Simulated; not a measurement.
Subject: the energy change from cell B to cell A (net 1 Co taken out and 1 Re added, other atoms rearranged, in a slab cell with one atom a plane). Reaction: cell B + Re (hcp) → cell A + Co (hcp). Negative: the products are lower in energy.

Cell A: a stack of composition Mg5Fe3Co2ReO5 built on MgO (rock salt, Fm-3m) (100), with 10 atoms on that crystal's sites, 16 atoms, square cell of 3.01 Å (9.0 Å²), symmetry P4mm, 17.2 Å thick under 17 Å of vacuum, in-plane vectors held at the crystal's, which may strain the added film; planes from bottom to top: MgO × 5 | Fe | Co | Re | Fe | Co | Fe, its two faces unlike (dipole correction applied); partly filled levels (a metallic host or states in the gap) with PBE; spin state with PBE: parallel moments, net moment 11.3 μB a cell, k-point mesh 16×16×1.
```
CELL_PARAMETERS angstrom
      3.00773     0.00000     0.00000
      0.00000     3.00773     0.00000
      0.00000     0.00000    34.39902
ATOMIC_POSITIONS crystal
  Mg 0.00000 0.00000 0.24413
  O  0.50000 0.50000 0.24271
  Mg 0.50000 0.50000 0.30512
  O  0.00000 0.00000 0.30537
  Mg 0.00000 0.00000 0.36714
  O  0.50000 0.50000 0.36703
  Mg 0.50000 0.50000 0.42872
  O  0.00000 0.00000 0.42908
  Mg 0.00000 0.00000 0.49212
  O  0.50000 0.50000 0.48992
  Fe 0.50000 0.50000 0.55045
  Co 0.00000 0.00000 0.58342
  Re 0.50000 0.50000 0.62838
  Fe 0.00000 0.00000 0.66854
  Co 0.50000 0.50000 0.70967
  Fe 0.00000 0.00000 0.74412
```

Cell B: a stack of composition Mg5Fe3Co3O5 built on MgO (rock salt, Fm-3m) (100), with 10 atoms on that crystal's sites, 16 atoms, square cell of 3.01 Å (9.0 Å²), symmetry P4mm, 17.1 Å thick under 17 Å of vacuum, in-plane vectors held at the crystal's, which may strain the added film; planes from bottom to top: MgO × 5 | Fe | Co | Fe | Co | Fe | Co, its two faces unlike (dipole correction applied); partly filled levels (a metallic host or states in the gap) with PBE; spin state with PBE: parallel moments, net moment 13.7 μB a cell, k-point mesh 16×16×1.
```
CELL_PARAMETERS angstrom
      3.00773     0.00000     0.00000
      0.00000     3.00773     0.00000
      0.00000     0.00000    34.39902
ATOMIC_POSITIONS crystal
  Mg 0.00000 0.00000 0.24497
  O  0.50000 0.50000 0.24355
  Mg 0.50000 0.50000 0.30596
  O  0.00000 0.00000 0.30622
  Mg 0.00000 0.00000 0.36799
  O  0.50000 0.50000 0.36790
  Mg 0.50000 0.50000 0.42959
  O  0.00000 0.00000 0.42995
  Mg 0.00000 0.00000 0.49295
  O  0.50000 0.50000 0.49081
  Fe 0.50000 0.50000 0.55183
  Co 0.00000 0.00000 0.58657
  Fe 0.50000 0.50000 0.62740
  Co 0.00000 0.00000 0.66470
  Fe 0.50000 0.50000 0.70619
  Co 0.00000 0.00000 0.73930
```

Reference: Co (hcp, P6₃/mmc), 2 atoms in the cell; spin state with PBE: parallel moments, net moment 3.2 μB a cell, k-point mesh 30×30×16 on the run's own vectors. Conventional cell: a = 2.493 Å, b = 2.493 Å, c = 4.037 Å, α = 90.00°, β = 90.00°, γ = 120.00°.

Reference: Re (hcp, P6₃/mmc), 2 atoms in the cell; spin state with PBE: run without spin, k-point mesh 24×24×14 on the run's own vectors. Conventional cell: a = 2.7764 Å, b = 2.7764 Å, c = 4.4808 Å, α = 90.00°, β = 90.00°, γ = 120.00°.

All numbers come from an electronic-structure code, plane waves with PAW, the program's default PAW set, cutoff 420 eV. The structures are at rest with PBE, within the held lattices. Neutral cells; Fermi-Dirac smearing of at most 0.10 eV in the solids, energies taken to zero width. A dispersion term (D3(BJ), or D4 for r2SCAN) was computed beside these levels and is taken off wherever the name lacks it. No zero-point or thermal terms. Cells are local rest points, mostly with their start's symmetry. The runs are scalar-relativistic, without spin-orbit coupling. The d electrons get no Hubbard U. Spin states are those reached from the starting moments, not proven ground states. No correction for cell size. Cell A has symmetry P4mm and got no random move, so less symmetric positions, which may lie lower, weren't tried. Cell B has symmetry P4mm and got no random move, so less symmetric positions, which may lie lower, weren't tried.

Q: Estimate the value that PBE returns for this input.

A: 0.48 eV, for cell B + Re (hcp) → cell A + Co (hcp).
